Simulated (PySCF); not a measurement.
Gas-phase reaction: 2 TaCl5 + 2 H2 + N2H2 = 2 TaCl3NH + 4 HCl

Energies from PySCF (xtb for GFN2), thermal terms from the rigid-rotor harmonic-oscillator model, ideal gas at 1 bar. † marks an energy on the PBE0/def2-TZVP geometry and frequencies; other levels use their own. All species are closed-shell singlets. B3LYP is the form with VWN-RPA correlation. Ta: scalar-relativistic def2 core potential, no spin-orbit coupling. TaCl3NH: computed as isolated molecules; such fragments, hydroxides, amides, oligomers or adducts are transient or little studied in the gas. The harmonic model lacks anharmonicity and excited electronic states, which grow with temperature; levels with a mode under 35 cm⁻¹ are left out. Soft modes under 120 cm⁻¹ make the harmonic entropy rough for TaCl5, TaCl3NH.

ΔH° and ΔS° at 298 K: B3LYP/def2-TZVP† -32 kJ, 191 J/K; BLYP/def2-TZVP† -18 kJ, 191 J/K; GFN2-xTB 263 kJ, 178 J/K.

With the heat capacities included, give log10 K (1 bar) at 500, 1200, 1400, 1600, 2500 K from B3LYP/def2-TZVP†, BLYP/def2-TZVP†, GFN2-xTB.


```csv
T (K),B3LYP/def2-TZVP†,BLYP/def2-TZVP†,GFN2-xTB
500,13.3,11.8,-18.2
1200,11.0,10.4,-2.6
1400,10.7,10.2,-1.1
1600,10.5,10.0,0.1
2500,9.9,9.6,3.0
```
